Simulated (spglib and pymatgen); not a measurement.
ErAgTe2 structure problem

```yaml
crystal:
  lattice:
    - [4.48964, 0.00000, 0.00000]
    - [-2.24482, 3.88814, 0.00000]
    - [0.00000, 0.00000, 7.29219]
  atoms:
    - { symbol: Er, position: [0.00000, 0.00000, 0.98640] }
    - { symbol: Ag, position: [0.33333, 0.66667, 0.38512] }
    - { symbol: Te, position: [0.33333, 0.66667, 0.76774] }
    - { symbol: Te, position: [0.66667, 0.33333, 0.23074] }
```

Question: Give the reciprocal lattice vectors (with 2π) and the volume of the Brillouin zone.

Answer: rows in 1/Å:
```
1.3995  0.8080  0.0000
0.0000  1.6160  0.0000
0.0000  0.0000  0.8616
```

Zone volume 1.949 Å⁻³.

Question: How many irreducible k-points remain of a Γ-centred 9×9×5 mesh, with time reversal?

Answer: 50 of 405.

Coordinates from mp-1225547 of the Materials Project (computed, not measured). (spglib and pymatgen; tolerance 0.01 Å.)
